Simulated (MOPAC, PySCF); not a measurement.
Molecule: AlH2, charge 1, multiplicity 1. SMILES of the parent species: [AlH2]
Geometry: optimised at B3LYP-D3(BJ)/def2-TZVP (unnamed code).

Unscaled harmonic wavenumbers (cm⁻¹) in rising order, each level at the stationary point that it reaches from this structure (no distance between atoms moves by over 0.3 Å); the order of modes can differ between levels, and a negative number is imaginary. B3LYP-D3(BJ)/def2-TZVP (PySCF, at the structure above): 549, 549, 2016, 2113.

PM3 (MOPAC): 629, 629, 1844, 1899. Zero-point energy 7.1 against 7.5 kcal/mol; where all levels lie over 400 cm⁻¹, the wavenumbers are on average 1.025 times those of B3LYP-D3(BJ)/def2-TZVP.

PM7 (MOPAC): 419, 419, 2775, 2832. Zero-point energy 9.2 against 7.5 kcal/mol; where all levels lie over 400 cm⁻¹, the wavenumbers are on average 1.061 times those of B3LYP-D3(BJ)/def2-TZVP.
